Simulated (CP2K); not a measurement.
Consider trifluoromethylpyrazine at its PBE geometry (Å).

```xyz
13

F     2.5869   -0.8973   -0.4051
C     1.9931    0.3344   -0.2988
F     2.5832    0.9185    0.7848
F     2.3096    1.0856   -1.3844
C     0.4997    0.1332   -0.0959
C     0.0734   -0.8073    0.8541
N    -1.2252   -1.0634    1.0549
C    -2.0867   -0.3560    0.3029
C    -1.6549    0.5863   -0.6356
N    -0.3519    0.8350   -0.8476
H     0.7907   -1.3697    1.4547
H    -3.1502   -0.5521    0.4539
H    -2.3677    1.1528   -1.2378
```

Method: CP2K XAS_TDP, all-electron GAPW, PBEh(45%), aug-cc-pVDZ, TDA, no relativity.

Q: Where do the C K-edge lines lie, and how strong are they?

Leading lines: C2 288.70 eV, C5 281.89 eV, C6 281.58 eV, C8 281.48 eV and C9 281.62 eV. The leading line of an atom is its first one with 35 % of the strongest within 2.5 eV of its lowest line over the strength cut. 

The first six lines of each atom with a strength over 0.0015:

```tsv
atom	energy (eV)	states	strength, one atom
C2 (bonded to C and 3 F)	288.70	1	0.0361
	290.05	1	0.0154
	290.24	1	0.0753
	291.63	1	0.0492
	291.88	1	0.0328
	292.57	1	0.0189
C5 (bonded to 2 C and N)	281.89	1	0.0494
	283.80	1	0.0021
	286.82	1	0.0017
	287.49	1	0.0035
	287.69	1	0.0039
	287.97	2	0.0057
C6 (bonded to C, N and H)	281.58	1	0.0556
	283.31	1	0.0015
	286.11	1	0.0131
	286.93	1	0.0052
	287.41	1	0.0025
	287.60	1	0.0038
C8 (bonded to C, N and H)	281.48	1	0.0535
	283.37	1	0.0026
	285.70	1	0.0137
	286.88	1	0.0035
	287.34	1	0.0057
	287.64	1	0.0020
C9 (bonded to C, N and H)	281.62	1	0.0524
	283.19	1	0.0029
	285.69	1	0.0136
	286.83	1	0.0039
	287.29	1	0.0067
	287.89	1	0.0040
```

Lines are vertical, at one geometry, with no vibrational structure. Without a correction of the core level, line positions, and the gaps between valence and Rydberg lines, follow the share of exact exchange. At this level such K lines come out 3 to 6 eV under measured ones. These values hold no scalar relativity, about 0.1 eV for C 1s. Rydberg lines, and the discretised continuum above threshold, depend on the basis and the box.

Cost of the run (CP2K, core-level spectrum, PBEh(45%), all-electron, C5H3F3N2, 13 atoms, basis aug-cc-pVDZ): 2.3 min of wall time on 2 threads of Arm Neoverse V2, shared host.

[Banner, clock and machine lines of the logs are left out without a mark of their own.]

[Logs are printed without paths, hosts, clocks, repeated set-up lines and the standing remarks that a program may print on its own settings, such as how far it seeks lower states.]

[Hosts, paths, dates, database ids (printed as entryN), source tags and the programs' standing remarks are cut or masked in the printed files.]
